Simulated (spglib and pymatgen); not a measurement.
Space group Pnma (No. 62); a = 11.568 Å, b = 6.540 Å, c = 5.342 Å, α = β = γ = 90.00°

```json
[
 {"atom": "Na", "site": "4b", "symmetry": "-1", "x": "0.0000", "y": "0.0000", "z": "0.5000"},
 {"atom": "Tb", "site": "4c", "symmetry": ".m.", "x": "0.2778", "y": "0.2500", "z": "0.4959"},
 {"atom": "Ge", "site": "4c", "symmetry": ".m.", "x": "0.0972", "y": "0.2500", "z": "0.0551"},
 {"atom": "O", "site": "4c", "symmetry": ".m.", "x": "0.4551", "y": "0.2500", "z": "0.3252"},
 {"atom": "O", "site": "8d", "symmetry": "1", "x": "0.1737", "y": "0.0431", "z": "0.2078"},
 {"atom": "O", "site": "4c", "symmetry": ".m.", "x": "0.1107", "y": "0.2500", "z": "0.7294"}
]
```

**Question.** How many optical modes are there at Γ, of which symmetry, and which show in IR and Raman spectra?

**Answer.** Point group mmm, 28 atoms in the primitive cell, 84 modes. Γ = 11Ag + 7B1g + 11B2g + 7B3g + 10Au + 14B1u + 10B2u + 14B3u. Acoustic: B1u + B2u + B3u. IR active: 13B1u + 9B2u + 13B3u. Raman active: 11Ag + 7B1g + 11B2g + 7B3g. Silent: 10Au. (Labels as in phonopy's character tables, standard setting.)

Structure: Materials Project mp-16927, relaxed with DFT. Analysis: spglib and pymatgen, 0.01 Å.
